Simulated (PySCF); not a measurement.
Gas-phase reaction: CH3SiH + C2H2 (acetylene) + CH3SiH3 ⇌ 2 vinylsilane

Energies from PySCF, thermal terms from the rigid-rotor harmonic-oscillator model, ideal gas at 1 bar. † marks an energy on the PBE0/def2-TZVP geometry and frequencies; other levels use their own. MP2 and CCSD(T) freeze the core. 6-31G* has spherical d functions here. All species are closed-shell singlets. B3LYP is the form with VWN-RPA correlation. CH3SiH: computed as isolated molecules; such fragments, hydroxides, amides, oligomers or adducts are transient or little studied in the gas. MP2 isn't extrapolated to the basis-set limit; its ΔH°(298 K) is -228.4 kJ in def2-SVP and -226.6 kJ in def2-TZVPP. CCSD(T) isn't extrapolated to the basis-set limit; its ΔH°(298 K) is -228.2 kJ in def2-SVP and -223.6 kJ in def2-TZVPP. The harmonic model lacks anharmonicity and excited electronic states, which grow with temperature; levels with a mode under 35 cm⁻¹ are left out. Internal rotation in CH3SiH, CH3SiH3, vinylsilane is treated as a harmonic vibration of one conformer, which makes the entropy rough.

ΔH° and ΔS° at 298 K: B3LYP/6-31G* -233 kJ, -145 J/K; B3LYP/def2-TZVP† -221 kJ, -144 J/K; CCSD(T)/def2-SVP† -228 kJ, -144 J/K; MP2/def2-SVP† -228 kJ, -144 J/K; PBE/def2-SVP -242 kJ, -144 J/K.

Task: With the heat capacities included, give log10 K (1 bar) at 1000, 1400, 1800, 2000, 2500 K from B3LYP/6-31G*, B3LYP/def2-TZVP†, CCSD(T)/def2-SVP†, MP2/def2-SVP†, PBE/def2-SVP.

Result: 
```tsv
T (K)	B3LYP/6-31G*	B3LYP/def2-TZVP†	CCSD(T)/def2-SVP†	MP2/def2-SVP†	PBE/def2-SVP
1000	4.5	3.9	4.3	4.3	5.0
1400	1.1	0.7	0.9	1.0	1.5
1800	-0.8	-1.1	-0.9	-0.9	-0.4
2000	-1.4	-1.7	-1.5	-1.5	-1.1
2500	-2.6	-2.7	-2.6	-2.6	-2.2
```
